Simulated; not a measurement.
# Ta2NCl2 MXene monolayer in a perpendicular field, part 2 of 2

What dipole does a perpendicular field induce in the Ta2NCl2 MXene monolayer? A positive field points along +c.

Plane-wave DFT, PBE-D3(BJ), built-in PAW.

So far. Step 2 (Relaxing the slab): The lattice constant a goes from 3.155 to 3.045 Å.

### Step 3. Atoms held, field 0

A sawtooth potential applies the field, turning back in the middle of the vacuum. With the dipole correction the typed value is the field outside the slab. The induced dipole is small, so the SCF threshold is tight.

The cell differs from the one that the last finished run ended in (c 43.159 → 24.407 Å).

input.yaml reads:

```yaml
crystal:
  lattice:
    - [3.0450952807, 0.0, 0.0]
    - [-1.5225476403, 2.63712987, 0.0]
    - [0.0, 0.0, 24.4074005892]
  atoms:
    - { symbol: Cl, position: [0.3333333333, 0.6666666667, 0.3687406189] }
    - { symbol: Ta, position: [0.6666666667, 0.3333333333, 0.444426586] }
    - { symbol: "N", position: [0.0, 0.0, 0.5] }
    - { symbol: Ta, position: [0.3333333333, 0.6666666667, 0.555573414] }
    - { symbol: Cl, position: [0.6666666667, 0.3333333333, 0.6312593811] }
kpoints:
  mp_grid: { grid: [18, 18, 1] }
  band_path:
    path: [[0, 0, 0], [0.5, 0, 0], [0.33333333, 0.33333333, 0], [0, 0, 0]]
    npoints: 16
hamiltonian:
  xc: pbe
  dispersion: d3bj
scf:
  occupations: { method: fermi_dirac, width: 0.02585 }
  convergence: { dr2_threshold: 1.0e-10 }
efield:
  axis: 3
  dipole_correction: true
  ramp_position: 0.97
  ramp_width: 0.06
  amplitude: 0
output:
  dos: { projected: true, e_range: [-6, 5] }
  write_potential: true
  write_density: true
  volumetric_format: npy
  elf: true
```

Launch:

```
$ dft run input.yaml --threads 2 --pin off --max-ram 3072MiB --backend cpu --events-out ev --progress --plain --runs-dir out
```

Numbers of over 12 decimals in the logs are rounded to 6 here.

Output:

```text
[...]
Crystal: 5 atoms, lattice volume = 195.999 Å³
Basis set: ecut = 420 eV, 3789 PW (Γ)
Bands: 28, of which v1, the nominal top of the filled ones, is band 23 counted from 1 (22 counted from 0)
Symmetry: 6 space group operations
k-points: 37 of 324 (time reversal used)
[...]
SCF iter   1: F=—  HF=-22412.939615 eV  |F-HF|=—  |Δ(HF+E_count)|=         —  Δρ=6.08e-3  dr2=3.10e-1  ethr=1.77e-3  p=0.000 e·Å  D=2.19e-13 V/Å  ΔV_dip=-0.00 eV  dr2_dipole=6.70e-7  V_vac-E_F(+/−)=4.48/4.48 eV  ⟨swp⟩=8.6  Hψ=5805  notcnv=0
efield: sawtooth ramp at fractional position 0.9700 (set: `efield.ramp_position`, or a place that a band, a saddle search or an elastic batch's reference lends), width 0.0600; the density the first Hamiltonian is built on has a dipole p = 0.000 e·Å; the dipole correction subtracts the counter field D = 2.19e-13 V/Å, which shifts the + side's vacuum level by -0.00 eV against the − side's; the planar-averaged density in the ramp window peaks in size at 2.1e-5 e/Å³
[...]
SCF iter   2: F=—  HF=-22412.992252 eV  |F-HF|=—  |Δ(HF+E_count)|=   5.26e-2  Δρ=7.55e-3  dr2=6.77e-1  ethr=6.88e-4  p=-0.000 e·Å  D=-2.05e-4 V/Å  ΔV_dip=0.01 eV  dr2_dipole=8.66e-6  V_vac-E_F(+/−)=2.83/2.83 eV  ⟨swp⟩=3.6  Hψ=2151  notcnv=0  defer=18
[...]
SCF iter  11: F=-22412.894933 eV  HF=-22412.894933 eV  |F-HF|=2.91e-11  |Δ(HF+E_count)|=  9.09e-11  Δρ=7.05e-8  dr2=9.63e-12  ethr=1.00e-12  p=-0.000 e·Å  D=-1.83e-7 V/Å  ΔV_dip=0.00 eV  dr2_dipole=2.55e-12  V_vac-E_F(+/−)=3.65/3.65 eV  ⟨swp⟩=6.5  Hψ=2945  notcnv=0
SCF 1 converged in 11 iterations: F = -22412.894933 eV  dr2 = 9.63e-12
[...]
NSCF: frozen V_eff on 49 k-points
efield: sawtooth ramp at fractional position 0.9700 (kept from the solve that this one continues, or follows in the run), width 0.0600; the density the first Hamiltonian is built on has a dipole p = -0.000 e·Å; the dipole correction subtracts the counter field D = -1.83e-7 V/Å, which shifts the + side's vacuum level by +0.00 eV against the − side's; the planar-averaged density in the ramp window peaks in size at 6.2e-6 e/Å³
[...]
SCF converged after 11 iterations
Free energy (F): -22412.894933 eV
[...]
Internal energy: -22412.892578 eV  (E = F + TS)
E sigma→0 (E₀):  -22412.893756 eV
Entropy (-TS):   -0.002355 eV (-0.471 meV/atom)
Fermi energy:    3.538999 eV
Dipole field:    D = 0.000002 V/Å  (p = 0.000002 e·Å, saw-weighted, corrected)
Work function:   Φ+ = 3.6469 eV   Φ− = 3.6470 eV
Levels:          The Fermi level and band energies are counted from a zero that moves with the ramp; work functions are not
[...]
--- Band table (eV; the first three rows and the last of 37) ---
  k-point 0: bands = [... 19 lower, 0.2925, 0.6437, 2.8316, 2.8316, 3.4473, 4.3644, 4.3644, 4.8183, ... 1 higher]
  k-point 1: bands = [... 19 lower, 0.2117, 0.7347, 2.6297, 2.9137, 3.5679, 4.2451, 4.4069, 4.8846, ... 1 higher]
  k-point 2: bands = [... 19 lower, 0.0135, 0.9139, 2.2390, 3.1541, 3.6822, 3.9827, 4.5188, 5.0748, ... 1 higher]
  k-point 36: bands = [... 19 lower, -2.6878, 2.7696, 3.5628, 3.5628, 3.7032, 5.6641, 5.6641, 6.9452, ... 1 higher]
```

It took 13 s on 2 threads of Intel Xeon Platinum 8488C (Sapphire Rapids), shared host; peak memory 0.61 GiB; 26 s of CPU time.

In the SCF lines HF is the Harris–Foulkes energy and dr2 the Hartree energy of the density residual, in eV; the loop may stop once dr2 is under the threshold and the program's other checks hold. Hψ counts applications of the Hamiltonian.

Numbers from this step:

| Property | Result |
| --- | --- |
| energy at zero smearing | -22412.8938 eV |
| work function, upper face | 3.647 eV |
| dipole along the normal | 2.15e-6 e·Å |

Running mean over a fixed 2.6 Å (it still follows the layers) of the planar mean; the ramp of the sawtooth is left out. Table of electron's electrostatic potential energy less the Fermi level by z:

```csv
z (Å),electron's electrostatic potential energy less the Fermi level (eV)
3.0,3.65
3.5,3.65
4.0,3.65
4.5,3.65
5.0,3.65
5.5,3.64
6.0,3.62
6.5,3.54
7.0,3.05
7.5,1.12
8.0,-1.78
8.5,-3.93
9.0,-6.12
9.5,-9.77
10.0,-12.4
10.5,-12.3
11.0,-12.6
11.5,-13.0
12.0,-12.5
12.5,-12.6
13.0,-13.1
13.5,-12.4
14.0,-12.4
14.5,-12.2
15.0,-9.04
15.5,-5.60
16.0,-3.61
16.5,-1.25
17.0,1.60
17.5,3.22
18.0,3.56
18.5,3.63
19.0,3.64
19.5,3.65
20.0,3.65
20.5,3.65
21.0,3.65
```

The density of states has structure finer than the step of the table below, so its rows give means over 0.2 eV, whole bins alone (the curve runs from -6 to 0.97 eV). Peaks (eV: height): -5.78: 8.60, -5.56: 7.84, -1.20: 2.33, -0.95: 3.37, -0.24: 3.36, 0.18: 4.31, 0.42: 6.91.

Density of states against energy, zero at the Fermi level; means over each step:

energy (eV), density of states (states/eV a cell) and a bar:
```
     -5.8        7.1 ##############################
     -5.6        6.5 ###########################
     -5.4        2.3 ########
     -5.2        2.0 #######
     -5.0        2.2 ########
     -4.8        2.5 #########
     -4.6        2.2 ########
     -4.4        2.2 ########
     -4.2        1.9 #######
     -4.0        1.8 ######
     -3.8        1.2 ###
     -3.6        1.0 ###
     -3.4        1.0 ###
     -3.2        0.8 ##
     -3.0        0.8 ##
     -2.8        1.1 ###
     -2.6        1.6 #####
     -2.4        1.2 ####
     -2.2        1.0 ###
     -2.0        0.4 
     -1.8        0.7 #
     -1.6        1.1 ###
     -1.4        1.2 ###
     -1.2        1.5 #####
     -1.0        2.3 ########
     -0.8        2.4 #########
     -0.6        1.5 #####
     -0.4        2.7 ##########
     -0.2        2.4 #########
      0.0        1.2 ####
      0.2        2.8 ###########
      0.4        3.9 ################
      0.6        2.7 ##########
      0.8        2.0 #######
```

Projected DOS per atom over height of the atomic layer and energy from the Fermi level. Layers: Cl Ta N Ta Cl from below.

Ten even steps from '_' (0.04 states/eV) to '@' (2.34 states/eV), each cell a mean:
```
__--__--__
__++__++__
__==__==__
__::__::__
__--__--__
__--..--__
__--__--__
__..__..__
__..__..__
__________
__..__..__
__::__::__
__..__..__
__________
__________
::______::
--______--
--______--
--______--
--______--
==::**::==
##--@@--##
```
Columns: height of the atomic layer (Å) from 9 to 15.4 (not evenly spaced); rows upwards: energy from the Fermi level (eV) from -5.96 to 0.97.

The electronic bands at the labelled points (eV, zero at the Fermi level):

```csv
point,band 19,band 20,band 21,band 22,band 23,band 24,band 25,band 26
Γ,-3.25,-3.25,-2.90,-0.71,-0.71,-0.09,0.83,0.83
halfway,-4.36,-4.03,-3.03,-1.04,-0.23,0.39,0.86,1.60
M,-4.83,-4.28,-4.17,-1.18,1.86,2.30,2.44,3.16
halfway,-5.93,-5.74,-2.66,-0.55,0.99,1.52,2.25,2.62
K,-6.23,-6.23,-0.77,0.02,0.02,0.16,2.13,2.13
halfway,-4.93,-4.85,-2.11,-1.64,-0.48,0.42,1.88,2.08
Γ,-3.25,-3.25,-2.90,-0.71,-0.71,-0.09,0.83,0.83
```

Valence density in the ca plane at fractional y = 0.333, with atoms of Ta and Cl within 0.2 Å of it. It is the smooth field of the valence electrons, not physical close to the nuclei.

Ten steps, logarithmic in the rise over the least value, from '0' (0.0 e/Å³) to '9' (4.3 e/Å³), each cell a mean:
```
00000000000012344457886444444446776421000000
00000000000001233479998533344457777631000000
00000000000001123479999633334467657641000000
00000000000001233469998533344457777631000000
00000000000012444446876444455445676420000000
00000000000023555544444555566544443210000000
00000000000024566544444555567543332100000000
00000000000013555444554555566544444210000000
```
Columns run along c (16.0 Å, from fractional 0.14 to 0.80 of the cell), rows up along a (3.0 Å). Atoms in or near the plane, at fractional coordinates: Ta at (0.44, 0.67), Cl at (0.63, 0.67).

ELF in the ca plane at fractional y = 0.333, with atoms of Ta and Cl within 0.2 Å of it. It is the smooth field of the valence electrons, not physical close to the nuclei.

Values, 5 rows by 16 columns, each cell a mean:
```
0.00 0.00 0.00 0.01 0.10 0.34 0.27 0.59 0.28 0.24 0.26 0.72 0.84 0.46 0.03 0.00
0.00 0.00 0.00 0.00 0.01 0.07 0.35 0.42 0.39 0.25 0.40 0.64 0.71 0.59 0.05 0.00
0.00 0.00 0.00 0.01 0.11 0.34 0.29 0.59 0.28 0.24 0.27 0.71 0.83 0.46 0.03 0.00
0.00 0.00 0.00 0.03 0.38 0.76 0.45 0.26 0.45 0.32 0.31 0.32 0.37 0.10 0.01 0.00
0.00 0.00 0.00 0.03 0.39 0.78 0.46 0.24 0.46 0.32 0.30 0.30 0.35 0.09 0.00 0.00
```
Columns run along c (16.0 Å, from fractional 0.14 to 0.80 of the cell), rows up along a (3.0 Å). Atoms in or near the plane, at fractional coordinates: Ta at (0.44, 0.67), Cl at (0.63, 0.67).

Electrostatic potential energy in the ca plane at fractional y = 0.333, with atoms of Ta and Cl within 0.2 Å of it. With pseudopotentials it is smooth inside the atoms' cores, unlike the true potential.

Ten even steps from '0' (-49 eV) to '9' (7 eV), each cell a mean:
```
99999999999999999999987533578988888864689999
99999999999999999999986200158999888610159999
99999999999999999999985100058999998500048999
99999999999999999999986200268999888620169999
99999999999999999999987644578988778875789999
99999999999999999988888877888876567899999999
99999999999999999987789888998875567899999999
99999999999999999998888877888886668888999999
```
Columns run along c (16.0 Å, from fractional 0.08 to 0.73 of the cell; values clipped at the 3rd and 97th percentile), rows up along a (3.0 Å). Atoms in or near the plane, at fractional coordinates: Ta at (0.44, 0.67), Cl at (0.63, 0.67).

The work function of the upper face is 3.65 eV.

### Step 4. Atoms held, field 0.1 V/Å

Edit input.yaml of step 3 so:

```diff
@@ -27,5 +27,4 @@
   ramp_width: 0.06
-  amplitude: 0
+  amplitude: 0.1
 output:
-  dos: { projected: true, e_range: [-6, 5] }
   write_potential: true
@@ -33,2 +32 @@
   volumetric_format: npy
-  elf: true
```

Output:

```text
[...]
Crystal: 5 atoms, lattice volume = 195.999 Å³
Basis set: ecut = 420 eV, 3789 PW (Γ)
Bands: 28, of which v1, the nominal top of the filled ones, is band 23 counted from 1 (22 counted from 0)
Symmetry: 6 space group operations
k-points: 37 of 324 (time reversal used)
[...]
k-point 0: bands = [... 19 lower, 0.2923, 0.6432, 2.8311, 2.8311, 3.4467, 4.3639, 4.3639, 4.8178, ... 1 higher]
  k-point 1: bands = [... 19 lower, 0.2114, 0.7342, 2.6292, 2.9132, 3.5674, 4.2446, 4.4063, 4.8841, ... 1 higher]
  k-point 2: bands = [... 19 lower, 0.0133, 0.9134, 2.2385, 3.1536, 3.6817, 3.9821, 4.5183, 5.0743, ... 1 higher]
  k-point 36: bands = [... 19 lower, -2.6781, 2.7691, 3.5597, 3.5650, 3.7027, 5.6614, 5.6657, 6.9447, ... 1 higher]
[key lines of the parts left out:]
SCF converged after 12 iterations
Free energy (F): -22412.896757 eV
Fermi energy:    3.538468 eV
Dipole field:    D = 0.033666 V/Å  (p = 0.036466 e·Å, saw-weighted, corrected)
```

Run time: 14 s. Hardware: 2 threads; peak memory 0.59 GiB.

The dipole is 0.0365 e·Å.

### Step 5. Single point, field -0.1 V/Å

Edit input.yaml of step 4 so:

```diff
@@ -27,3 +27,3 @@
   ramp_width: 0.06
-  amplitude: 0.1
+  amplitude: -0.1
 output:
```

Output:

```text
[...]
Crystal: 5 atoms, lattice volume = 195.999 Å³
Basis set: ecut = 420 eV, 3789 PW (Γ)
Bands: 28, of which v1, the nominal top of the filled ones, is band 23 counted from 1 (22 counted from 0)
Symmetry: 6 space group operations
k-points: 37 of 324 (time reversal used)
[...]
k-point 0: bands = [... 19 lower, 0.2923, 0.6432, 2.8311, 2.8311, 3.4467, 4.3639, 4.3639, 4.8178, ... 1 higher]
  k-point 1: bands = [... 19 lower, 0.2114, 0.7342, 2.6292, 2.9132, 3.5674, 4.2446, 4.4063, 4.8841, ... 1 higher]
  k-point 2: bands = [... 19 lower, 0.0133, 0.9134, 2.2385, 3.1536, 3.6817, 3.9821, 4.5183, 5.0743, ... 1 higher]
  k-point 36: bands = [... 19 lower, -2.6781, 2.7691, 3.5597, 3.5650, 3.7027, 5.6614, 5.6657, 6.9447, ... 1 higher]
[key lines of the parts left out:]
SCF converged after 12 iterations
Free energy (F): -22412.896757 eV
Fermi energy:    3.538469 eV
Dipole field:    D = -0.033666 V/Å  (p = -0.036465 e·Å, saw-weighted, corrected)
```

Run time: 14 s. Hardware: 2 threads; peak memory 0.59 GiB; 28 s of CPU time.

The dipole is -0.0365 e·Å.

### Step 6. Response, atoms held

This step: plane-wave DFT, PBE-D3(BJ), built-in PAW; response to a field along the normal, atoms held.

The dipoles give the slope, and the difference of two potentials shows where the field is screened.

This step gave:

```
equivalent conductor thickness p/(ε₀AE) : 8.217 Å
distance between the outer atoms        : 6.407 Å
```

Dipole of the cell against applied field:

```csv
applied field (V/Å),dipole of the cell (e·Å)
-0.1000,-0.0365
0.0000,2.2e-6
0.1000,0.0365
```

Local field over the applied field, running mean. From the potentials at -0.1 and 0.1 V/Å; running mean over 2.5 Å. The local field over applied field by z:

```csv
z (Å),local field over applied field
4.5,0.999
5.0,0.996
5.5,0.990
6.0,0.973
6.5,0.930
7.0,0.834
7.5,0.682
8.0,0.503
8.5,0.330
9.0,0.197
9.5,0.111
10.0,0.0661
10.5,0.0485
11.0,0.0352
11.5,0.00804
12.0,-0.0138
12.5,-0.0114
13.0,0.0136
13.5,0.0385
14.0,0.0505
14.5,0.0718
15.0,0.124
15.5,0.218
16.0,0.359
16.5,0.537
17.0,0.713
17.5,0.857
18.0,0.941
18.5,0.977
19.0,0.992
19.5,0.997
20.0,0.999
```

Electrons, planar mean, per unit field. Induced electron density against z:

```csv
z (Å),induced electron density (e/Å³ per V/Å)
5,1.6e-5
6,1.3e-4
7,8.7e-4
8,0.00370
9,9.7e-4
10,-7.7e-4
11,6.4e-4
12,1.8e-4
13,2.0e-4
14,-0.00102
15,1.6e-4
16,-0.00301
17,-0.00180
18,-2.8e-4
19,-3.8e-5
20,-4.9e-6
```

By hand: between -0.1 and 0.1 V/Å the dipole changes by 0.07293 e·Å, a slope of 0.3647 e·Å²/V. A perfect conductor of thickness t has p = ε₀AEt, so t = 180.95 × 0.3647 / 8.030 = 8.22 Å (e/ε₀ = 180.95 V·Å, A in Å²).

The induced dipole is that of a conductor 8.22 Å thick.

### Step 7. Outcome

```json
{
  "gap without field": "none",
  "work function, upper face": "3.65 eV",
  "equivalent conductor thickness, atoms held": "8.22 Å"
}
```

**Reading.** The induced dipole equals that of a perfect conductor 8.22 Å thick, while the outer atoms lie 6.41 Å apart. There is no gap over 0.03 eV, with or without the field. The first relaxation ran with spin and lost its moment, and the later runs have none; other magnetic states were not tried. Spin-orbit coupling is left out, which matters for the bands of elements this heavy. The MXene's terminations sit over the metal atoms of its far layer; the site over carbon or nitrogen, which some compounds prefer, was not run.

[Logs are printed without paths, hosts, clocks, repeated set-up lines and the standing remarks that a program may print on its own settings, such as how far it seeks lower states.]

[Hosts, paths, dates, database ids (printed as entryN), source tags and the programs' standing remarks are cut or masked in the printed files.]

[Maps of the electrostatic potential energy from the program leave out the sawtooth potential of an applied field or a dipole correction, so their vacuum need not be flat; planar profiles and work functions include it.]

[The density of states shown here was stored with 400 of the rows of the run's finer table, so its peaks can read low, often by over a quarter, or be missed, and its means over a window can be off by a tenth or more.]
